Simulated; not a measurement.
C2H5BFNO, SMILES NB1OC[C@@H]1F.

The structure is a stationary point at B3LYP-D3(BJ)/def2-SVP. The structure was generated by enumeration; whether it is a known compound was not checked. The values are those of a single conformer.

Two levels are set side by side: PBE/def2-TZVPD and CAM-B3LYP/def2-TZVPD. Energy differences of separate SCF runs at the same geometry; the states with an electron removed or added have multiplicity 2 and 2. Differences are taken from unrounded values.

```
quantity                           CAM-B3LYP
---------------------------------  ---------
vertical ionisation energy (eV)        10.29
vertical singlet–triplet gap (eV)       6.49
```

### Question
What does PBE give, and how far is it from CAM-B3LYP? (An estimate is asked for; the answer gives what the named calculation found.)

### Answer

| quantity | PBE | PBE minus CAM-B3LYP |
|---|---|---|
| vertical ionisation energy (eV) | 9.55 | -0.74 |
| vertical singlet–triplet gap (eV) | 5.56 | -0.92 |
